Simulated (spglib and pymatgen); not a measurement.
**Ce$_{6}$Mg$_{23}$C structure problem**

This cell was written in a non-standard basis with a shifted origin.

```
CELL_PARAMETERS angstrom
     -4.73160     6.68230     6.05907
     13.05193    -0.80649    -6.04181
    -12.57818    -8.64950    -8.84510
ATOMIC_POSITIONS crystal
  C  0.07905 0.17517 0.01797
  Ce 0.07905 0.99288 0.01797
  Ce 0.71447 0.99288 0.01797
  Ce 0.44363 0.35746 0.01797
  Ce 0.07905 0.35746 0.01797
  Ce 0.80821 0.72204 0.38255
  Ce 0.34989 0.62830 0.65339
  Mg 0.35917 0.07527 0.77801
  Mg 0.83909 0.31523 0.77801
  Mg 0.79893 0.03511 0.25793
  Mg 0.79893 0.27507 0.25793
  Mg 0.07905 0.17517 0.51797
  Mg 0.57905 0.17517 0.01797
  Mg 0.07905 0.67517 0.01797
  Mg 0.11243 0.03632 0.36243
  Mg 0.11243 0.69186 0.36243
  Mg 0.83909 0.55519 0.77801
  Mg 0.42351 0.34740 0.36243
  Mg 0.07905 0.67517 0.51797
  Mg 0.73459 0.00294 0.67351
  Mg 0.04567 0.31402 0.67351
  Mg 0.73459 0.65848 0.67351
  Mg 0.42351 0.69186 0.36243
  Mg 0.57905 0.67517 0.51797
  Mg 0.04567 0.65848 0.67351
  Mg 0.57905 0.17517 0.51797
  Mg 0.57905 0.67517 0.01797
  Mg 0.35917 0.31523 0.77801
  Mg 0.31901 0.79515 0.25793
  Mg 0.31901 0.03511 0.25793
```

Question: Find the space group, the conventional cell and the occupied Wyckoff positions.

Answer: Cubic, point group m-3m, Pearson symbol cF120; the primitive cell holds 30 atoms. Sites, in one of the equivalent choices of origin:

Space group Fm-3m (No. 225); a = b = c = 14.405 Å, α = β = γ = 90.00°

```
atom  site  symmetry       x       y       z
----  ----  --------  ------  ------  ------
Ce     24e      4m.m  0.0000  0.0000  0.1823
Mg     32f       .3m  0.1722  0.1722  0.1722
Mg     32f       .3m  0.3800  0.3800  0.3800
Mg     24d      m.mm  0.0000  0.2500  0.2500
Mg      4b      m-3m  0.5000  0.5000  0.5000
C       4a      m-3m  0.0000  0.0000  0.0000
```

Coordinates from mp-1192742 of the Materials Project (computed, not measured). By spglib and pymatgen, symprec 0.01 Å.
